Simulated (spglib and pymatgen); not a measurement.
Space group R-3m, hexagonal axes (No. 166); a = 5.436 Å, b = 5.436 Å, c = 12.892 Å, α = 90.00°, β = 90.00°, γ = 120.00°

```
atom  site  symmetry       x       y       z
----  ----  --------  ------  ------  ------
Lu      6c        3m  0.0000  0.0000  0.3737
Al      9d      .2/m  0.5000  0.5000  0.5000
Fe      3a       -3m  0.0000  0.0000  0.0000
```

Problem. Expand the sites to the full conventional cell.

Solution. 18 atoms, in fractional coordinates:

```csv
atom,x,y,z
Lu,0.0000,0.0000,0.3737
Lu,0.0000,0.0000,0.6263
Lu,0.3333,0.6667,0.0404
Lu,0.3333,0.6667,0.2930
Lu,0.6667,0.3333,0.7070
Lu,0.6667,0.3333,0.9596
Al,0.0000,0.5000,0.5000
Al,0.1667,0.3333,0.8333
Al,0.1667,0.8333,0.8333
Al,0.3333,0.1667,0.1667
Al,0.5000,0.0000,0.5000
Al,0.5000,0.5000,0.5000
Al,0.6667,0.8333,0.8333
Al,0.8333,0.1667,0.1667
Al,0.8333,0.6667,0.1667
Fe,0.0000,0.0000,0.0000
Fe,0.3333,0.6667,0.6667
Fe,0.6667,0.3333,0.3333
```

Coordinates from mp-1222342 of the Materials Project (computed, not measured). Analysis: spglib and pymatgen, 0.01 Å.
